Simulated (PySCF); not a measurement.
Method: PBE-D3(BJ)/def2-TZVP in PySCF. Gas-phase values, no solvent. One relaxed conformer stands for a flexible species; it need not be the lowest. Excitations are Tamm–Dancoff values on a coarser integration grid. The basis has no diffuse functions, so Rydberg states are missing or too high.

Reference species (SMILES): `C1C(C1)=O` (neutral, multiplicity 1).

The S1 oscillator strength is 0.000 and the S1 excitation (TDA) comes out as 3.61 eV.

Changed species: `C=CC=O` (C–C–C–O torsion 180°).

**Question.** What does the change do to the S1 oscillator strength and S1 excitation (TDA)?

**Answer.** the S1 oscillator strength stays essentially unchanged; the S1 excitation (TDA) falls by 0.47 eV, to 3.14 eV.
